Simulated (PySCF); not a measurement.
Gas-phase reaction: 4 (CH3)3SiH + 3 Si2H6 = 6 (CH3)2SiH2 + i-Si4H10

Energies from PySCF, thermal terms from the rigid-rotor harmonic-oscillator model, ideal gas at 1 bar. † marks an energy on the PBE0/def2-TZVP geometry and frequencies; other levels use their own. CCSD(T) freezes the core. 6-31G* has spherical d functions here. All species are closed-shell singlets. B3LYP is the form with VWN-RPA correlation. CCSD(T) isn't extrapolated to the basis-set limit. The harmonic model lacks anharmonicity and excited electronic states, which grow with temperature; levels with a mode under 35 cm⁻¹ are left out. Internal rotation in (CH3)3SiH, Si2H6, (CH3)2SiH2, i-Si4H10 is treated as a harmonic vibration of one conformer, which makes the entropy rough.

```csv
level,"ΔE electronic, kJ","ΔH°(298 K), kJ","ΔS°(298 K), J/K","ΔG°(1800 K), kJ"
B3LYP/6-31G*,-11,-6,47,-82
B3LYP/def2-TZVP†,-11,-6,45,-77
CCSD(T)/def2-SVP†,-14,-9,45,-81
PBE/def2-SVP,-13,-8,41,-73
PBE/def2-TZVP†,-12,-7,45,-78
r2SCAN/def2-TZVP†,-11,-6,45,-78
```
ΔH° is lowest at CCSD(T)/def2-SVP† and highest at B3LYP/6-31G*. No reference value is set beside these.
